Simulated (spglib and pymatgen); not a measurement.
The cell below is in an arbitrary setting: basis, origin, orientation and order of atoms are not standard.

```yaml
crystal:
  lattice:
    - [10.27983, 0.13215, -4.81346]
    - [8.00590, 4.70512, -3.98178]
    - [6.14056, 2.58408, 2.58063]
  atoms:
    - { symbol: Ce, position: [0.42771, 0.87750, 0.11496] }
    - { symbol: Ce, position: [0.42771, 0.37750, 0.11496] }
    - { symbol: Ce, position: [0.64484, 0.16037, 0.61496] }
    - { symbol: Ce, position: [0.21058, 0.09463, 0.61496] }
    - { symbol: Ru, position: [0.92771, 0.87750, 0.11496] }
    - { symbol: Ru, position: [0.92771, 0.37750, 0.11496] }
    - { symbol: Zn, position: [0.13283, 0.85586, 0.61496] }
    - { symbol: Zn, position: [0.72259, 0.76610, 0.24800] }
    - { symbol: Zn, position: [0.72259, 0.39914, 0.98192] }
    - { symbol: Zn, position: [0.13283, 0.48890, 0.61496] }
    - { symbol: Zn, position: [0.72259, 0.76610, 0.61496] }
    - { symbol: Zn, position: [0.72259, 0.39914, 0.61496] }
    - { symbol: Zn, position: [0.13283, 0.48890, 0.98192] }
    - { symbol: Zn, position: [0.13283, 0.85586, 0.24800] }
```

**Question.** Reduce this cell to its standard setting and name the space group.

**Answer.** Tetragonal, point group 4/mmm, Pearson symbol tP14; the primitive cell holds 14 atoms. Sites, in one of the equivalent choices of origin:

Space group P4/nmm, origin choice 1 (No. 129); a = b = 7.1445 Å, c = 5.1744 Å, α = β = γ = 90.00°

```csv
atom,site,symmetry,x,y,z
Ce,2c,4mm,0.0000,0.5000,0.2171
Ce,2a,-4m2,0.0000,0.0000,0.0000
Zn,8j,..m,0.3165,0.1835,0.2949
Ru,2b,-4m2,0.5000,0.5000,0.5000
```

Structure: Materials Project mp-606377, relaxed with DFT. (spglib and pymatgen; tolerance 0.01 Å.)
